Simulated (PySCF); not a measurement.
Gas-phase reaction: 3 GaCl3 + GaH2Cl = 2 HCl + 4 GaCl2

Computed with PySCF (xtb for GFN2) and rigid-rotor harmonic-oscillator thermochemistry at 1 bar. † marks an energy on the PBE0/def2-TZVP geometry and frequencies; other levels use their own. MP2 and CCSD(T) freeze the core. 6-31G* has spherical d functions here. Open shells (unrestricted): GaCl2 (multiplicity 2); the rest are closed-shell singlets. GFN2 has no spin-polarisation term. B3LYP is the form with VWN-RPA correlation. Ga: all electrons, no relativistic terms. GaH2Cl, GaCl2: computed as isolated molecules; such fragments, hydroxides, amides, oligomers or adducts are transient or little studied in the gas. MP2 isn't extrapolated to the basis-set limit; its ΔH°(298 K) is 653.5 kJ in def2-SVP and 639.6 kJ in def2-TZVPP. CCSD(T) isn't extrapolated to the basis-set limit; its ΔH°(298 K) is 633.0 kJ in def2-SVP and 620.1 kJ in def2-TZVPP. The harmonic model lacks anharmonicity and excited electronic states, which grow with temperature; levels with a mode under 35 cm⁻¹ are left out. Soft modes under 120 cm⁻¹ make the harmonic entropy rough for GaCl2.

| level | ΔE electronic, kJ | ΔH°(298 K), kJ | ΔS°(298 K), J/K | ΔG°(1200 K), kJ |
|---|---|---|---|---|
| B3LYP/def2-TZVP† | 530 | 526 | 342 | 127 |
| CCSD(T)/def2-TZVPP† | 624 | 620 | 342 | 222 |
| GFN2-xTB | 579 | 575 | 345 | 174 |
| HF/6-31G* | 500 | 497 | 343 | 97 |
| M06-2X/def2-TZVP† | 587 | 583 | 342 | 185 |
| MP2/def2-SVP† | 658 | 653 | 342 | 255 |
| MP2/def2-TZVPP† | 644 | 640 | 342 | 241 |
| PBE/def2-SVP | 556 | 552 | 342 | 154 |
| PBE/def2-TZVP† | 532 | 528 | 342 | 130 |
| PBE0/def2-TZVP | 569 | 565 | 342 | 167 |
| ωB97X-V/def2-TZVP† | 639 | 635 | 342 | 237 |
ΔH° is lowest at HF/6-31G* and highest at MP2/def2-SVP†. No reference value is set beside these.
